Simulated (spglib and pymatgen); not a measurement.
The cell below is in an arbitrary setting: basis, origin, orientation and order of atoms are not standard.

```yaml
crystal:
  lattice:
    - [-1.36227, 4.95567, 6.85145]
    - [8.67039, 0.00000, 0.00000]
    - [0.00000, 4.95567, 0.00000]
  atoms:
    - { symbol: Cr, position: [0.56786, 0.84496, 0.20738] }
    - { symbol: Cr, position: [0.06786, 0.84496, 0.70738] }
    - { symbol: O, position: [0.54627, 0.04597, 0.05074] }
    - { symbol: O, position: [0.68809, 0.50226, 0.71034] }
    - { symbol: O, position: [0.04627, 0.04597, 0.90720] }
    - { symbol: O, position: [0.81786, 0.84496, 0.74082] }
    - { symbol: O, position: [0.08945, 0.64395, 0.50756] }
    - { symbol: O, position: [0.58945, 0.64395, 0.36402] }
    - { symbol: O, position: [0.18809, 0.50226, 0.96396] }
    - { symbol: O, position: [0.95646, 0.73426, 0.16050] }
    - { symbol: O, position: [0.67926, 0.95566, 0.43770] }
    - { symbol: O, position: [0.94763, 0.18766, 0.45080] }
    - { symbol: O, position: [0.44763, 0.18766, 0.70442] }
    - { symbol: O, position: [0.17926, 0.95566, 0.25426] }
    - { symbol: O, position: [0.31786, 0.84496, 0.67394] }
    - { symbol: O, position: [0.45646, 0.73426, 0.97706] }
    - { symbol: Rb, position: [0.81786, 0.34496, 0.06783] }
    - { symbol: Rb, position: [0.31786, 0.34496, 0.34693] }
    - { symbol: V, position: [0.19283, 0.67817, 0.08580] }
    - { symbol: V, position: [0.94289, 0.01175, 0.32896] }
    - { symbol: V, position: [0.44289, 0.01175, 0.83574] }
    - { symbol: V, position: [0.69283, 0.67817, 0.57902] }
```

Problem. Determine the space group and list the independent atoms.

Solution. Monoclinic, point group 2/m, Pearson symbol mP22; the primitive cell holds 22 atoms. Sites, in one of the equivalent choices of origin:

Space group P2/c (No. 13); a = 8.670 Å, b = 4.956 Å, c = 6.986 Å, α = γ = 90.00°, β = 101.25°

```tsv
atom	site	symmetry	x	y	z
Rb	2f	2	0.5000	0.3895	0.2500
V	4g	1	0.1668	0.0034	0.3750
Cr	2c	-1	0.0000	0.5000	0.0000
O	2e	2	0.0000	0.7166	0.2500
O	4g	1	0.2010	0.3218	0.4784
O	4g	1	0.1107	0.1583	0.1114
O	4g	1	0.3427	0.1232	0.8798
```

The structure is the DFT-relaxed one (GGA, GGA+U or r2SCAN) of Materials Project entry mp-557660. Worked out with spglib and pymatgen to 0.01 Å.
